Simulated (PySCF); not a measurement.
Gas-phase reaction: Ga₂O + 4 H = 2 GaH + H₂O

Energies from PySCF (xtb for GFN2), thermal terms from the rigid-rotor harmonic-oscillator model, ideal gas at 1 bar. † marks an energy on the PBE0/def2-TZVP geometry and frequencies; other levels use their own. Open shells (unrestricted): H (multiplicity 2); the rest are closed-shell singlets. GFN2 has no spin-polarisation term. Ga: all electrons, no relativistic terms. GaH: computed as isolated molecules; such fragments, hydroxides, amides, oligomers or adducts are transient or little studied in the gas. The harmonic model lacks anharmonicity and excited electronic states, which grow with temperature; levels with a mode under 35 cm⁻¹ are left out. Soft modes under 120 cm⁻¹ make the harmonic entropy rough for Ga₂O.

ΔH° and ΔS° at 298 K: GFN2-xTB -664 kJ, -145 J/K; HF/def2-TZVP† -415 kJ, -158 J/K; PBE0/def2-TZVP -557 kJ, -158 J/K; LDA/def2-TZVP† -602 kJ, -158 J/K; ωB97M-V/def2-TZVP† -579 kJ, -158 J/K.

Task: With the heat capacities included, give log10 K (1 bar) at 800, 1000, 1200, 2000, 2500 K from GFN2-xTB, HF/def2-TZVP†, PBE0/def2-TZVP, LDA/def2-TZVP†, ωB97M-V/def2-TZVP†.

Result: 
```
T (K)  GFN2-xTB  HF/def2-TZVP†  PBE0/def2-TZVP  LDA/def2-TZVP†  ωB97M-V/def2-TZVP†
-----  --------  -------------  --------------  --------------  ------------------
800        35.0           18.0            27.3            30.2                28.7
1000       26.0           12.3            19.7            22.0                20.8
1200       20.0            8.4            14.5            16.5                15.5
2000        7.7            0.3             4.0             5.2                 4.6
2500        4.0           -2.1             0.8             1.8                 1.3
```
